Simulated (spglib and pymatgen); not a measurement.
Space group Pmma (No. 51); a = 13.817 Å, b = 2.870 Å, c = 4.859 Å, α = β = γ = 90.00°

| atom | site | symmetry | x | y | z |
|---|---|---|---|---|---|
| Nb | 2e | mm2 | 0.2500 | 0.0000 | 0.0450 |
| Nb | 4i | .m. | 0.0850 | 0.0000 | 0.6697 |
| Ir | 2f | mm2 | 0.2500 | 0.5000 | 0.5348 |
| Ir | 4j | .m. | 0.0826 | 0.5000 | 0.1718 |

Problem. Decompose the zone-centre vibrations into irreducible representations and say which are IR or Raman active.

Solution. Point group mmm, 12 atoms in the primitive cell, 36 modes. Γ = 6Ag + 2B1g + 6B2g + 4B3g + 2Au + 6B1u + 4B2u + 6B3u. Acoustic: B1u + B2u + B3u. IR active: 5B1u + 3B2u + 5B3u. Raman active: 6Ag + 2B1g + 6B2g + 4B3g. Silent: 2Au. (Labels as in phonopy's character tables, standard setting.)

Structure: Materials Project mp-1095683, relaxed with DFT. (spglib and pymatgen; tolerance 0.01 Å.)
